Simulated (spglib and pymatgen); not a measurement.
A powder of Dy3BeCrS7 is hexagonal.

Simulated powder pattern, Ag Kα, λ = 0.560885 Å (kinematic, ideal powder, no thermal factors, no anomalous dispersion; the 18 strongest lines at most, above 1 %, up to 2θ = 30°):

| 2θ (°) | I/Imax (%) |
|---|---|
| 6.60 | 85 |
| 8.58 | 43 |
| 9.42 | 100 |
| 10.26 | 76 |
| 10.70 | 24 |
| 11.57 | 23 |
| 12.64 | 26 |
| 12.81 | 73 |
| 13.22 | 44 |
| 13.44 | 20 |
| 14.84 | 74 |
| 14.99 | 52 |
| 17.77 | 33 |
| 17.81 | 25 |
| 17.87 | 27 |
| 18.61 | 39 |
| 21.38 | 19 |
| 26.17 | 24 |

What lattice and cell parameters give these lines?

Centring P, a = 9.5840 Å, b = 9.5840 Å, c = 6.0162 Å, α = 90.00°, β = 90.00°, γ = 120.00°. Lines: 6.60° (1 0 -1 1), 8.58° (1 1 -2 1), 9.42° (2 0 -2 1), 10.26° (1 2 -3 0)+(2 1 -3 0), 10.70° (0002), 11.57° (2 1 -3 1)+(1 2 -3 1), 12.64° (1 1 -2 2), 12.81° (3 0 -3 1), 13.22° (2 0 -2 2), 13.44° (2 2 -4 0), 14.84° (1 2 -3 2)+(2 1 -3 2), 14.99° (3 1 -4 1)+(1 3 -4 1), 17.77° (3 2 -5 1)+(2 3 -5 1), 17.81° (4 1 -5 0)+(1 4 -5 0), 17.87° (2 0 -2 3), 18.61° (1 4 -5 1)+(4 1 -5 1), 21.38° (3 1 -4 3)+(1 3 -4 3), 26.17° (6 1 -7 1)+(1 6 -7 1). The structure behind the pattern has space group P6₃ (No. 173); the lines alone need not fix it.

Coordinates from mp-1191669 of the Materials Project (computed, not measured). Analysis: spglib and pymatgen, 0.01 Å.
